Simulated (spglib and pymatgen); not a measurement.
Space group I4/mmm (No. 139); a = b = 4.0291 Å, c = 9.9235 Å, α = β = γ = 90.00°

```
atom  site  symmetry       x       y       z
----  ----  --------  ------  ------  ------
Ho      2a     4/mmm  0.0000  0.0000  0.0000
Si      4e       4mm  0.0000  0.0000  0.3785
Rh      4d      -4m2  0.0000  0.5000  0.2500
```

**Question.** List all atoms of the conventional cell.

**Answer.** 10 atoms, in fractional coordinates:

| atom | x | y | z |
|---|---|---|---|
| Ho | 0.0000 | 0.0000 | 0.0000 |
| Ho | 0.5000 | 0.5000 | 0.5000 |
| Si | 0.0000 | 0.0000 | 0.3785 |
| Si | 0.0000 | 0.0000 | 0.6215 |
| Si | 0.5000 | 0.5000 | 0.1215 |
| Si | 0.5000 | 0.5000 | 0.8785 |
| Rh | 0.0000 | 0.5000 | 0.2500 |
| Rh | 0.0000 | 0.5000 | 0.7500 |
| Rh | 0.5000 | 0.0000 | 0.2500 |
| Rh | 0.5000 | 0.0000 | 0.7500 |

Structure: Materials Project mp-3895, relaxed with DFT. (spglib and pymatgen; tolerance 0.01 Å.)
